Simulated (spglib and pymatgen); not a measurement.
LaCN$_{2}$Cl in P2₁/m

Space group P2₁/m (No. 11); a = 5.364 Å, b = 4.038 Å, c = 7.630 Å, α = γ = 90.00°, β = 100.34°

```json
[
 {"atom": "La", "site": "2e", "symmetry": "m", "x": "0.1772", "y": "0.2500", "z": "0.7359"},
 {"atom": "C", "site": "2e", "symmetry": "m", "x": "0.3469", "y": "0.2500", "z": "0.3582"},
 {"atom": "N", "site": "2e", "symmetry": "m", "x": "0.5682", "y": "0.2500", "z": "0.3392"},
 {"atom": "N", "site": "2e", "symmetry": "m", "x": "0.1226", "y": "0.2500", "z": "0.3815"},
 {"atom": "Cl", "site": "2e", "symmetry": "m", "x": "0.2548", "y": "0.7500", "z": "0.0420"}
]
```

Expand the sites to the full conventional cell.

10 atoms, in fractional coordinates:

```csv
atom,x,y,z
La,0.1772,0.2500,0.7359
La,0.8228,0.7500,0.2641
C,0.3469,0.2500,0.3582
C,0.6531,0.7500,0.6418
N,0.4318,0.7500,0.6608
N,0.5682,0.2500,0.3392
N,0.1226,0.2500,0.3815
N,0.8774,0.7500,0.6185
Cl,0.2548,0.7500,0.0420
Cl,0.7452,0.2500,0.9580
```

Structure: Materials Project mp-567373, relaxed with DFT. Worked out with spglib and pymatgen to 0.01 Å.
